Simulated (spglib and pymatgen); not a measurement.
Space group Cmc2₁ (No. 36); a = 3.8785 Å, b = 27.3379 Å, c = 5.5239 Å, α = β = γ = 90.00°

```
atom  site  symmetry       x       y       z
----  ----  --------  ------  ------  ------
Na      4a       m..  0.0000  0.2165  0.9290
Na      4a       m..  0.0000  0.0537  0.3849
W       4a       m..  0.0000  0.6579  0.4052
W       4a       m..  0.0000  0.4472  0.3931
O       4a       m..  0.0000  0.3078  0.1808
O       4a       m..  0.0000  0.0468  0.8913
O       4a       m..  0.0000  0.7086  0.1956
O       4a       m..  0.0000  0.1459  0.3898
O       4a       m..  0.0000  0.6053  0.1046
O       4a       m..  0.0000  0.5080  0.1795
O       4a       m..  0.0000  0.4102  0.1048
```

Problem. List all atoms of the conventional cell.

Solution. 44 atoms, in fractional coordinates:

```
atom       x       y       z
----  ------  ------  ------
Na    0.0000  0.2165  0.9290
Na    0.0000  0.7835  0.4290
Na    0.5000  0.2835  0.4290
Na    0.5000  0.7165  0.9290
Na    0.0000  0.0537  0.3849
Na    0.0000  0.9463  0.8849
Na    0.5000  0.4463  0.8849
Na    0.5000  0.5537  0.3849
W     0.0000  0.3421  0.9052
W     0.0000  0.6579  0.4052
W     0.5000  0.1579  0.4052
W     0.5000  0.8421  0.9052
W     0.0000  0.4472  0.3931
W     0.0000  0.5528  0.8931
W     0.5000  0.0528  0.8931
W     0.5000  0.9472  0.3931
O     0.0000  0.3078  0.1808
O     0.0000  0.6922  0.6808
O     0.5000  0.1922  0.6808
O     0.5000  0.8078  0.1808
O     0.0000  0.0468  0.8913
O     0.0000  0.9532  0.3913
O     0.5000  0.4532  0.3913
O     0.5000  0.5468  0.8913
O     0.0000  0.2914  0.6956
O     0.0000  0.7086  0.1956
O     0.5000  0.2086  0.1956
O     0.5000  0.7914  0.6956
O     0.0000  0.1459  0.3898
O     0.0000  0.8541  0.8898
O     0.5000  0.3541  0.8898
O     0.5000  0.6459  0.3898
O     0.0000  0.3947  0.6046
O     0.0000  0.6053  0.1046
O     0.5000  0.1053  0.1046
O     0.5000  0.8947  0.6046
O     0.0000  0.4920  0.6795
O     0.0000  0.5080  0.1795
O     0.5000  0.0080  0.1795
O     0.5000  0.9920  0.6795
O     0.0000  0.4102  0.1048
O     0.0000  0.5898  0.6048
O     0.5000  0.0898  0.6048
O     0.5000  0.9102  0.1048
```

The structure is the DFT-relaxed one (GGA, GGA+U or r2SCAN) of Materials Project entry mp-21896. (spglib and pymatgen; tolerance 0.01 Å.)
